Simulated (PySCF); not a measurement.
Gas-phase reaction: 2 SiH₂(NH₂)₂ + 3 SiHCl₂ → 3 SiH₂ClNH₂ + SiCl₃NH₂ + SiH

Computed with PySCF (xtb for GFN2) and rigid-rotor harmonic-oscillator thermochemistry at 1 bar. † marks an energy on the PBE0/def2-TZVP geometry and frequencies; other levels use their own. MP2 and CCSD(T) freeze the core. 6-31G* has spherical d functions here. Open shells (unrestricted): SiHCl₂ (multiplicity 2), SiH (multiplicity 2, electronic degeneracy 4); the rest are closed-shell singlets. GFN2 has no spin-polarisation term. Spin-orbit splitting is ignored; it lowers the true energy and changes the entropy of SiH. B3LYP is the form with VWN-RPA correlation. No R ln 2 is added for the mirror-image form of SiH₂(NH₂)₂. SiH₂(NH₂)₂, SiHCl₂, SiH₂ClNH₂, SiCl₃NH₂: computed as isolated molecules; such fragments, hydroxides, amides, oligomers or adducts are transient or little studied in the gas. MP2 isn't extrapolated to the basis-set limit; its ΔH°(298 K) is -216.3 kJ in def2-SVP and -200.2 kJ in def2-TZVPP. CCSD(T) isn't extrapolated to the basis-set limit; its ΔH°(298 K) is -223.9 kJ in def2-SVP and -210.6 kJ in def2-TZVPP. The harmonic model lacks anharmonicity and excited electronic states, which grow with temperature; levels with a mode under 35 cm⁻¹ are left out. Internal rotation in SiH₂(NH₂)₂, SiH₂ClNH₂, SiCl₃NH₂ is treated as a harmonic vibration of one conformer, which makes the entropy rough.

| level | ΔE electronic, kJ | ΔH°(298 K), kJ | ΔS°(298 K), J/K | ΔG°(1400 K), kJ |
|---|---|---|---|---|
| B3LYP/6-31G* | -194 | -192 | -32 | -154 |
| CCSD(T)/def2-SVP† | -225 | -224 | -29 | -189 |
| GFN2-xTB | -150 | -154 | -11 | -149 |
| HF/6-31G* | -176 | -176 | -30 | -142 |
| MP2/def2-SVP† | -218 | -216 | -29 | -182 |
| MP2/def2-TZVPP† | -202 | -200 | -29 | -166 |
| PBE/def2-TZVP† | -149 | -148 | -29 | -113 |
| PBE0/def2-QZVP† | -161 | -159 | -29 | -125 |
ΔH° is lowest at CCSD(T)/def2-SVP† and highest at PBE/def2-TZVP†. No reference value is set beside these.
